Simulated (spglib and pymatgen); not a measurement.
Film: Er6CoTe2, P-62m (No. 189), a = b = 8.2231 Å, c = 3.9192 Å, α = β = 90.00°, γ = 120.00°.

Substrate: CaF2, Fm-3m (No. 225), a = b = c = 5.5160 Å, α = β = γ = 90.00°; face (111).

### Question
How well do low-index faces of Er6CoTe2 match CaF2 (111)? Give a small common cell within about 3 % in length and 1 % in angle.

### Answer
Several could match; the one computed here: lattice matching after Zur and McGill, cells up to 250 Å², about 3 % in length and 1 % in angle, strain as put on the film; geometry alone, chemistry at the interface ignored.

```csv
film face,film meshes,substrate meshes,area (Å²),side 1 (Å),side 2 (Å),angle (°),strain 1 (%),strain 2 (%)
(001),3,13,171.3,14.06,14.06,60.0,-1.3,-1.3
(100),4,10,131.8,3.90,33.78,90.0,-0.5,+2.7
(110),none,–,–,–,–,–,–,–
(101),none,–,–,–,–,–,–,–
```

CaF2: Coordinates from mp-2741 of the Materials Project (computed, not measured).

The structure is the DFT-relaxed one (GGA, GGA+U or r2SCAN) of Materials Project entry mp-1079725. (spglib and pymatgen; tolerance 0.01 Å.)
